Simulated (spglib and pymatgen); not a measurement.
Total pair distribution g(r) of the ideal crystal, all pairs weighted alike, broadened by a Gaussian of σ = 0.08 Å:

(r (Å), g(r)): (2.2, 0.00); (2.3, 0.06); (2.4, 1.07); (2.5, 4.63); (2.6, 5.12); (2.7, 1.57); (2.8, 0.14); (2.9, 0.00); (3.0, 0.00); (3.1, 0.00); (3.2, 0.00); (3.3, 0.00); (3.4, 0.00); (3.5, 0.00); (3.6, 0.00); (3.7, 0.00); (3.8, 0.00); (3.9, 0.11); (4.0, 1.06); (4.1, 3.97); (4.2, 5.65); (4.3, 2.76); (4.4, 0.54); (4.5, 0.06); (4.6, 0.02); (4.7, 0.40); (4.8, 2.28); (4.9, 4.34); (5.0, 2.69); (5.1, 0.53); (5.2, 0.03); (5.3, 0.00); (5.4, 0.00); (5.5, 0.00); (5.6, 0.01); (5.7, 0.11); (5.8, 0.68); (5.9, 1.44); (6.0, 1.02)

### Question
Which structure gives this pair distribution?
A) ZrSiTe, P4/nmm, origin choice 1 (No. 129), a = b = 3.6912 Å, c = 10.1454 Å, α = β = γ = 90.00°
B) Cu2SiTe3, Cc (No. 9), a = 7.2275 Å, b = 12.5805 Å, c = 7.2458 Å, α = γ = 90.00°, β = 109.02°
C) NbCu3Te4, P-43m (No. 215), a = b = c = 5.9719 Å, α = β = γ = 90.00°

### Answer
B, Cu2SiTe3, Cc (No. 9), a = 7.2275 Å, b = 12.5805 Å, c = 7.2458 Å, α = γ = 90.00°, β = 109.02°

Other candidates: NbCu3Te4, DFT-relaxed, Materials Project mp-991676; ZrSiTe, DFT-relaxed, Materials Project mp-19917.

Structure: Materials Project mp-675120, relaxed with DFT. By spglib and pymatgen, symprec 0.01 Å.
